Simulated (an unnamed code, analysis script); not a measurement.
# Fixed-spin-moment curve of BaMn2As2, part 2 of 2

Is BaMn2As2 magnetic, nearly magnetic or plainly paramagnetic? E(M) and M(B) tell.

unnamed code; PBE, PAW set soft_2.

So far. Step 2 (Starting state): The run ends ferromagnetic, with a net moment of 7.82 μB a cell. Only this order was typed. Step 3 (The same state on a denser mesh): The run ends ferromagnetic, with a net moment of 7.83 μB a cell, against 7.82 μB on the first mesh.

In doubt: warnings of the run leave room for a lower electronic state (step 10), so energies may not be the lowest and differences between runs may mislead.

### 5. Without spin, levels printed

Level of this step: unnamed-code DFT without spin polarisation; PBE, PAW default (unnamed code).

input.yaml reads:

```yaml
crystal:
  lattice:
    - [-2.1318397545, 2.1318397545, 6.6904855244]
    - [2.1318397545, -2.1318397545, 6.6904855244]
    - [2.1318397545, 2.1318397545, -6.6904855244]
  atoms:
    - { symbol: Ba, position: [0.0, 0.0, 0.0] }
    - { symbol: Mn, position: [0.75, 0.25, 0.5] }
    - { symbol: Mn, position: [0.25, 0.75, 0.5] }
    - { symbol: As, position: [0.63807672, 0.63807672, 0.0] }
    - { symbol: As, position: [0.36192328, 0.36192328, 0.0] }
kpoints:
  mp_grid: { grid: [12, 12, 12] }
hamiltonian:
  xc: pbe
scf:
  occupations: { method: fermi_dirac, width: 0.05 }
  max_iter: 120
  convergence: { dr2_threshold: 1.0e-08 }
basis:
  ecutwfc: 420.0
output:
  eigenvalues: true
```

The run is started by

```console
$ dft run input.yaml --threads 1 --pin off --max-ram 2560MiB --backend cpu --events-out ev --progress --plain --runs-dir out
```

Numbers of over 12 decimals in the logs are rounded to 6 here.

The log of the run:

```text
[...]
Crystal: 5 atoms, lattice volume = 121.626 Å³
Basis set: ecut = 420 eV, 2383 PW (Γ), FFT grids on a1+a3, a2+a3, a3
Bands: 42, of which v1, the nominal top of the filled ones, is band 35 counted from 1 (34 counted from 0)
Symmetry: 16 space group operations
[...]
k-points: 163 of 1728
[...]
--- Band table (eV; the first three rows and the last of 163) ---
  k-point 0: bands = [... 31 lower, 9.5077, 9.7251, 10.2925, 10.2925, 10.3150, 10.6302, 10.8425, 11.7700, ... 3 higher]
  k-point 1: bands = [... 31 lower, 9.5340, 9.7444, 10.1539, 10.2451, 10.2509, 10.6333, 10.8599, 11.2903, ... 3 higher]
  k-point 2: bands = [... 31 lower, 9.5532, 9.7380, 9.8655, 10.0986, 10.1080, 10.6281, 10.9060, 10.9348, ... 3 higher]
  k-point 162: bands = [... 31 lower, 9.3842, 9.4993, 10.1103, 10.3291, 10.4284, 10.4284, 10.8425, 11.2673, ... 3 higher]
[key lines of the parts left out:]
SCF converged after 10 iterations
Free energy (F): -23460.181882 eV
Fermi energy:    9.995875 eV
```

Elapsed: 60 s, on 1 thread of Arm Neoverse V1, shared host; peak memory 0.76 GiB.

### 6. Total moment fixed at 1.111 μB

Two Fermi levels, one a spin, hold the total moment exactly, which reaches states that a free run would leave.

input.yaml, the sections that differ from step 5:

```yaml
crystal:
  lattice:
    - [-2.1318397545, 2.1318397545, 6.6904855244]
    - [2.1318397545, -2.1318397545, 6.6904855244]
    - [2.1318397545, 2.1318397545, -6.6904855244]
  atoms:
    - { symbol: Ba, position: [0.0, 0.0, 0.0] }
    - { symbol: Mn, position: [0.75, 0.25, 0.5], spin: 0.5555 }
    - { symbol: Mn, position: [0.25, 0.75, 0.5], spin: 0.5555 }
    - { symbol: As, position: [0.63807672, 0.63807672, 0.0] }
    - { symbol: As, position: [0.36192328, 0.36192328, 0.0] }
magnetization:
  spin_polarized: true
  initial_magnetization: 1.111
  spin_locking: { lock_magnetization: hard }
# kpoints, hamiltonian, scf, basis: as in step 5
# output: removed
```

The log of the run:

```text
[...]
Crystal: 5 atoms, lattice volume = 121.626 Å³
Basis set: ecut = 420 eV, 2383 PW (Γ), FFT grids on a1+a3, a2+a3, a3
Bands: 43, of which v1, the nominal top of the filled ones, is band 35 counted from 1 (34 counted from 0)
Symmetry: 16 space group operations
[...]
k-points: 163 of 1728
[...]
Starting moments: Σ|m| = 1.111 μB on 2 of 5 sites
[...]
SCF iter   1: F=—  HF=-23459.362328 eV  |F-HF|=—  |Δ(HF+E_count)|=         —  Δρ=2.75e-2 (↑2.75e-2 ↓1.98e-2)  dr2=3.63e0  dr2_m=1.66e-1  M=1.111 μB ∫|m|=1.827 μB  β_m=0.30  ethr=3.10e-3  ⟨swp⟩=8.5  Hψ=58338  notcnv=0
[...]
SCF iter  17: F=-23460.373294 eV  HF=-23460.373294 eV  |F-HF|=2.44e-10  |Δ(HF+E_count)|=  3.89e-10  Δρ=2.56e-7 (↑2.56e-7 ↓2.35e-7)  dr2=5.11e-10  dr2_m=7.04e-12  M=1.111 μB ∫|m|=1.895 μB  ethr=3.33e-12  ⟨swp⟩=2.0  Hψ=41743  notcnv=0
SCF 1 converged in 17 iterations: F = -23460.373294 eV  dr2 = 5.11e-10
[...]
Symmetry: 8 space group operations
k-points: 163 of 1728 (time reversal used)
[...]
SCF iter   3: F=-23460.373294 eV  HF=-23460.373294 eV  |F-HF|=2.67e-9  |Δ(HF+E_count)|=  9.35e-10  Δρ=9.13e-7 (↑9.13e-7 ↓7.00e-7)  dr2=2.67e-9  dr2_m=1.47e-11  M=1.111 μB ∫|m|=1.895 μB  ethr=1.00e-12  ⟨swp⟩=2.0  Hψ=45787  notcnv=0
SCF 2 converged in 3 iterations: F = -23460.373294 eV  dr2 = 2.67e-9
WARN: the run takes no state from an SCF along what the orbitals of the run's state read of its open shells (or to have them read: on a GPU, or by another smearing), with 8 of the crystal's symmetry operations given up: the memory left no room for the minimisation of its SCF, so that no field was tried
k-points: 280 of 1728
[...]
SCF iter   3: F=-23460.373294 eV  HF=-23460.373294 eV  |F-HF|=2.67e-9  |Δ(HF+E_count)|=  9.35e-10  Δρ=9.13e-7 (↑9.13e-7 ↓7.00e-7)  dr2=2.67e-9  dr2_m=1.47e-11  M=1.111 μB ∫|m|=1.895 μB  ethr=1.00e-12  ⟨swp⟩=2.0  Hψ=78590  notcnv=0
SCF 3 converged in 3 iterations: F = -23460.373294 eV  dr2 = 2.67e-9
SCF converged after 17 iterations
Stability checked in part: among states of this total moment the steps that led to this state did not find it unstable. No probe was made; neither looks for a lower state of another moment (fixed_total_moment; see scf.lower_state_search)
Magnetization: 1.1110 μB (35.5555 up, 34.4445 down)
Absolute magnetization: 1.8902 μB (∫|ρ↑−ρ↓|, with the PAW one-centre terms)
[...]
Per-site moments (μB) at R_I (Å): [(-0.035598, 1.458589), (0.721014, 1.074693), (0.721014, 1.074693), (-0.077681, 1.074693), (-0.077681, 1.074693)]
Free energy (F): -23460.373294 eV
[...]
Internal energy: -23460.304384 eV  (E = F + TS)
E sigma→0 (E₀):  -23460.338839 eV
Entropy (-TS):   -0.068910 eV (-13.782 meV/atom)
Fermi energy:    10.025845 (↑ 9.785568, ↓ 10.266123) eV
[...]
```

The job ended after 8.6 min (1 thread; peak memory 1.9 GiB).

The energy is -191 meV from the state without spin, and the largest site carries 0.721 μB.

### 7. Total moment fixed at 2.222 μB

input.yaml, the sections that differ from step 6:

```yaml
crystal:
  lattice:
    - [-2.1318397545, 2.1318397545, 6.6904855244]
    - [2.1318397545, -2.1318397545, 6.6904855244]
    - [2.1318397545, 2.1318397545, -6.6904855244]
  atoms:
    - { symbol: Ba, position: [0.0, 0.0, 0.0] }
    - { symbol: Mn, position: [0.75, 0.25, 0.5], spin: 1.111 }
    - { symbol: Mn, position: [0.25, 0.75, 0.5], spin: 1.111 }
    - { symbol: As, position: [0.63807672, 0.63807672, 0.0] }
    - { symbol: As, position: [0.36192328, 0.36192328, 0.0] }
magnetization:
  spin_polarized: true
  initial_magnetization: 2.222
  spin_locking: { lock_magnetization: hard }
# kpoints, hamiltonian, scf, basis: as in step 6
```

The log of the run:

```text
[...]
Crystal: 5 atoms, lattice volume = 121.626 Å³
Basis set: ecut = 420 eV, 2383 PW (Γ), FFT grids on a1+a3, a2+a3, a3
Bands: 44, of which v1, the nominal top of the filled ones, is band 35 counted from 1 (34 counted from 0)
Symmetry: 16 space group operations
[...]
k-points: 163 of 1728
[...]
Starting moments: Σ|m| = 2.222 μB on 2 of 5 sites
[...]
Per-site moments (μB) at R_I (Å): [(-0.072632, 1.458589), (1.415588, 1.074693), (1.415588, 1.074693), (-0.140218, 1.074693), (-0.140218, 1.074693)]
Free energy (F): -23460.747267 eV
[...]
Internal energy: -23460.707786 eV  (E = F + TS)
E sigma→0 (E₀):  -23460.727526 eV
Entropy (-TS):   -0.039481 eV (-7.896 meV/atom)
Fermi energy:    10.057275 (↑ 9.680367, ↓ 10.434183) eV
[...]
[key lines of the parts left out:]
SCF converged after 16 iterations
Magnetization: 2.2220 μB (36.1110 up, 33.8890 down)
```

It took 6.6 min on 1 thread; peak memory 1.4 GiB.

The energy is -565 meV from the state without spin, and the largest site carries 1.42 μB, while atom no. 4 (As) stands against the total with -0.14 μB.

### 8. Total moment fixed at 5.556 μB

input.yaml, the sections that differ from step 7:

```yaml
crystal:
  lattice:
    - [-2.1318397545, 2.1318397545, 6.6904855244]
    - [2.1318397545, -2.1318397545, 6.6904855244]
    - [2.1318397545, 2.1318397545, -6.6904855244]
  atoms:
    - { symbol: Ba, position: [0.0, 0.0, 0.0] }
    - { symbol: Mn, position: [0.75, 0.25, 0.5], spin: 2.778 }
    - { symbol: Mn, position: [0.25, 0.75, 0.5], spin: 2.778 }
    - { symbol: As, position: [0.63807672, 0.63807672, 0.0] }
    - { symbol: As, position: [0.36192328, 0.36192328, 0.0] }
magnetization:
  spin_polarized: true
  initial_magnetization: 5.556
  spin_locking: { lock_magnetization: hard }
# kpoints, hamiltonian, scf, basis: as in step 7
```

The log of the run:

```text
[...]
Crystal: 5 atoms, lattice volume = 121.626 Å³
Basis set: ecut = 420 eV, 2383 PW (Γ), FFT grids on a1+a3, a2+a3, a3
Bands: 46, of which v1, the nominal top of the filled ones, is band 35 counted from 1 (34 counted from 0)
Symmetry: 16 space group operations
[...]
k-points: 163 of 1728
[...]
Starting moments: Σ|m| = 5.556 μB on 2 of 5 sites
[...]
Per-site moments (μB) at R_I (Å): [(-0.031502, 1.458589), (2.897562, 1.074693), (2.897562, 1.074693), (-0.144212, 1.074693), (-0.144212, 1.074693)]
Free energy (F): -23461.585082 eV
[...]
Internal energy: -23461.534479 eV  (E = F + TS)
E sigma→0 (E₀):  -23461.559781 eV
Entropy (-TS):   -0.050604 eV (-10.121 meV/atom)
Fermi energy:    10.230596 (↑ 10.022060, ↓ 10.439131) eV
[...]
[key lines of the parts left out:]
SCF converged after 15 iterations
Magnetization: 5.5560 μB (37.7780 up, 32.2220 down)
```

Elapsed: 3.5 min, on 1 thread; peak memory 1.3 GiB.

The energy is -1403 meV from the state without spin, and the largest site carries 2.90 μB, while atom no. 4 (As) stands against the total with -0.14 μB.

### 9. Total moment fixed at 10 μB

input.yaml, the sections that differ from step 8:

```yaml
crystal:
  lattice:
    - [-2.1318397545, 2.1318397545, 6.6904855244]
    - [2.1318397545, -2.1318397545, 6.6904855244]
    - [2.1318397545, 2.1318397545, -6.6904855244]
  atoms:
    - { symbol: Ba, position: [0.0, 0.0, 0.0] }
    - { symbol: Mn, position: [0.75, 0.25, 0.5], spin: 5.0 }
    - { symbol: Mn, position: [0.25, 0.75, 0.5], spin: 5.0 }
    - { symbol: As, position: [0.63807672, 0.63807672, 0.0] }
    - { symbol: As, position: [0.36192328, 0.36192328, 0.0] }
magnetization:
  spin_polarized: true
  initial_magnetization: 10.0
  spin_locking: { lock_magnetization: hard }
# kpoints, hamiltonian, scf, basis: as in step 8
```

The log of the run:

```text
[...]
Crystal: 5 atoms, lattice volume = 121.626 Å³
Basis set: ecut = 420 eV, 2383 PW (Γ), FFT grids on a1+a3, a2+a3, a3
Bands: 48, of which v1, the nominal top of the filled ones, is band 35 counted from 1 (34 counted from 0)
Symmetry: 16 space group operations
[...]
k-points: 163 of 1728
[...]
Starting moments: Σ|m| = 10 μB on 2 of 5 sites
[...]
Per-site moments (μB) at R_I (Å): [(0.134421, 1.458589), (4.136403, 1.074693), (4.136403, 1.074693), (0.111531, 1.074693), (0.111531, 1.074693)]
Free energy (F): -23461.303511 eV
[...]
Internal energy: -23461.300927 eV  (E = F + TS)
E sigma→0 (E₀):  -23461.302219 eV
Entropy (-TS):   -0.002583 eV (-0.517 meV/atom)
Fermi energy:    10.446429 (↑ 11.225552, ↓ 9.405980) eV
[...]
[key lines of the parts left out:]
SCF converged after 16 iterations
Magnetization: 10.0000 μB (40.0000 up, 30.0000 down)
```

It took 4.9 min on 1 thread; peak memory 1.3 GiB.

The energy is -1122 meV from the state without spin, and the largest site carries 4.14 μB.

The other 5 runs of this kind were made alike; their results stand in the table below.

### 10. No field, tight threshold

A field gives a second route to the same curve. A thousand tesla shift each spin by 58 meV, and the threshold is tightened so that small induced moments are resolved.

input.yaml reads:

```yaml
crystal:
  lattice:
    - [-2.1318397545, 2.1318397545, 6.6904855244]
    - [2.1318397545, -2.1318397545, 6.6904855244]
    - [2.1318397545, 2.1318397545, -6.6904855244]
  atoms:
    - { symbol: Ba, position: [0.0, 0.0, 0.0] }
    - { symbol: Mn, position: [0.75, 0.25, 0.5], spin: 3.62 }
    - { symbol: Mn, position: [0.25, 0.75, 0.5], spin: 3.62 }
    - { symbol: As, position: [0.63807672, 0.63807672, 0.0] }
    - { symbol: As, position: [0.36192328, 0.36192328, 0.0] }
magnetization:
  spin_polarized: true
kpoints:
  mp_grid: { grid: [12, 12, 12] }
hamiltonian:
  xc: pbe
scf:
  occupations: { method: fermi_dirac, width: 0.05 }
  max_iter: 120
  convergence: { dr2_threshold: 1.0e-10 }
basis:
  ecutwfc: 420.0
```

The log of the run:

```text
[...]
Crystal: 5 atoms, lattice volume = 121.626 Å³
Basis set: ecut = 420 eV, 2383 PW (Γ), FFT grids on a1+a3, a2+a3, a3
Bands: 47, of which v1, the nominal top of the filled ones, is band 35 counted from 1 (34 counted from 0)
Symmetry: 16 space group operations
[...]
k-points: 163 of 1728
[...]
Starting moments: Σ|m| = 7.24 μB on 2 of 5 sites
[...]
Absolute magnetization: 8.2281 μB (∫|ρ↑−ρ↓|, with the PAW one-centre terms)
[...]
Per-site moments (μB) at R_I (Å): [(0.053661, 1.458589), (3.623187, 1.074693), (3.623187, 1.074693), (-0.064498, 1.074693), (-0.064498, 1.074693)]
Free energy (F): -23461.891747 eV
[...]
Internal energy: -23461.854811 eV  (E = F + TS)
E sigma→0 (E₀):  -23461.873279 eV
Entropy (-TS):   -0.036936 eV (-7.387 meV/atom)
Fermi energy:    10.293169 eV
[...]
[key lines of the parts left out:]
SCF converged after 16 iterations
Magnetization: 7.8226 μB (38.9113 up, 31.0887 down)
```

Wall time 3.7 min (1 thread); peak memory 1.3 GiB.

The net moment is 7.82 μB a cell.

### 11. Field of 1500 T

input.yaml: that of step 10 with these lines changed.

```diff
@@ -13,2 +13,3 @@
   spin_polarized: true
+  magnetic_field: 1500.0
 kpoints:
```

The log of the run:

```text
[...]
Crystal: 5 atoms, lattice volume = 121.626 Å³
Basis set: ecut = 420 eV, 2383 PW (Γ), FFT grids on a1+a3, a2+a3, a3
Bands: 47, of which v1, the nominal top of the filled ones, is band 35 counted from 1 (34 counted from 0)
Symmetry: 16 space group operations
[...]
k-points: 163 of 1728
[...]
Starting moments: Σ|m| = 7.24 μB on 2 of 5 sites
[...]
Absolute magnetization: 8.5506 μB (∫|ρ↑−ρ↓|, with the PAW one-centre terms)
[...]
Per-site moments (μB) at R_I (Å): [(0.072544, 1.458589), (3.734098, 1.074693), (3.734098, 1.074693), (-0.038093, 1.074693), (-0.038093, 1.074693)]
Free energy (F): -23462.590396 eV
[...]
Internal energy: -23462.553817 eV  (E = F + TS)
E sigma→0 (E₀):  -23462.572106 eV
Entropy (-TS):   -0.036578 eV (-7.316 meV/atom)
Fermi energy:    10.326860 eV
[...]
[key lines of the parts left out:]
SCF converged after 17 iterations
Magnetization: 8.2642 μB (39.1321 up, 30.8679 down)
```

Elapsed: 3.7 min, on 1 thread; peak memory 1.3 GiB.

The net moment is 8.26 μB a cell.

The other 2 runs of this kind were made alike; their results stand in the table below.

### 12. E(M) and M(B)

Energy less the state without spin against total moment:

| total moment (μB/cell) | energy less the state without spin (meV/cell) |
| --- | --- |
| 0.00 | 0 |
| 1.11 | -191 |
| 2.22 | -565 |
| 3.33 | -942 |
| 4.44 | -1185 |
| 5.56 | -1403 |
| 6.67 | -1611 |
| 7.78 | -1710 |
| 8.89 | -1597 |
| 10.00 | -1122 |

The field that holds a moment is half the difference of the two Fermi levels over μB.

Table of field that holds the moment by total moment:

| total moment (μB/cell) | field that holds the moment (T) |
| --- | --- |
| 1.11 | -4151 |
| 2.22 | -6511 |
| 3.33 | -4808 |
| 4.44 | -3051 |
| 5.56 | -3603 |
| 6.67 | -2618 |
| 7.78 | -140 |
| 8.89 | 3823 |
| 10.00 | 15718 |

Site moments:

| total (μB) | Ba no. 1 (μB) | Mn no. 2 (μB) | Mn no. 3 (μB) | As no. 4 (μB) | As no. 5 (μB) |
| --- | --- | --- | --- | --- | --- |
| 1.111 | -0.0356 | 0.721 | 0.721 | -0.0777 | -0.0777 |
| 2.222 | -0.0726 | 1.416 | 1.416 | -0.1402 | -0.1402 |
| 3.333 | -0.0727 | 1.946 | 1.946 | -0.1515 | -0.1515 |
| 4.444 | -0.0421 | 2.392 | 2.392 | -0.1431 | -0.1431 |
| 5.556 | -0.0315 | 2.898 | 2.898 | -0.1442 | -0.1442 |
| 6.667 | 0.0043 | 3.292 | 3.292 | -0.117 | -0.117 |
| 7.778 | 0.0518 | 3.611 | 3.611 | -0.067 | -0.067 |
| 8.889 | 0.0975 | 3.884 | 3.884 | 0.0063 | 0.0063 |
| 10 | 0.1344 | 4.136 | 4.136 | 0.1115 | 0.1115 |

Total moment against field:

| field (T) | total moment (μB/cell) |
| --- | --- |
| 0 | 7.82 |
| 300 | 7.91 |
| 600 | 8.00 |
| 1500 | 8.26 |

The curve is far from quadratic already at the first moment, so no Stoner or Landau analysis is made.

### 13. Results

| Item | Value |
| --- | --- |
| state of the free run | ferromagnetic |
| net moment of the free run | 7.83 μB |
| lowest of the fixed moments tried | M = 7.778 μB, -1710 meV |
| dM/dB between 0 and 300 T | 0.308 μB a cell per 1000 T |

What this shows: At this level the system is magnetic: the free run keeps 3.62 μB on the largest site. No other order was typed. Among the fixed moments, E(M) falls 1710 meV below the state without spin and is lowest near 7.778 μB on this grid. The field acts on spins alone. The 13 fixed-moment and field runs took 58 min of wall time, added up. Energies are free energies at a smearing of 0.05 eV, and with partly filled levels differences shift, at times strongly, as the smearing goes to zero.

[Logs and program files are shortened in this print: banners, set-up blocks, solver, clock and traceback lines can be left out without a mark of their own.]

[Logs are printed without paths, hosts, clocks, repeated set-up lines and the standing remarks that a program may print on its own settings, such as how far it seeks lower states.]

[Hosts, paths, dates, database ids (printed as entryN), source tags and the programs' standing remarks are cut or masked in the printed files.]
